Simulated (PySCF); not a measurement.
A run for PySCF: R-BP86/6-31G* on C3H10O2 (a complex), monomers drawn apart or pushed together.

```python
from pyscf import gto, scf, dft, mp
from pyscf.data.elements import chemcore

mol = gto.M(
    atom='''
    O    -0.50999344   -0.24998942    0.81977079
    H    -0.89635129    0.48937373    0.34103602
    H    -0.84043481   -0.16947427    1.73175371
    C     1.09996339   -1.16616867    4.19754107
    C     0.19178168    0.00617420    4.53586695
    C     0.76239581    1.33918757    4.09184059
    O    -1.08726252   -0.13038718    3.87768274
    H     2.06233671   -1.06285767    4.70267636
    H     1.27227254   -1.21309185    3.12110111
    H     0.65689153   -2.11213379    4.51969293
    H     0.01473489    0.03267477    5.61785033
    H     0.07038376    2.14833184    4.32706038
    H     0.94162697    1.33186796    3.01544936
    H     1.70793179    1.53301773    4.59999049
    H    -1.47585919   -0.97518086    4.13159754
    ''',
    basis='6-31g*',
    cart=True,
    charge=0, spin=0, verbose=3, max_memory=1800)
mf = dft.RKS(mol, xc='b88,p86')
mf.conv_tol = 1e-8
mf.max_cycle = 100
mf.kernel()
if not mf.converged:
    mf = mf.newton().run(mf.mo_coeff, mf.mo_occ)
```

Output:

```
converged SCF energy = -270.762541963184
```

Self-consistency was reached.

Cost: very roughly 11 core-seconds.
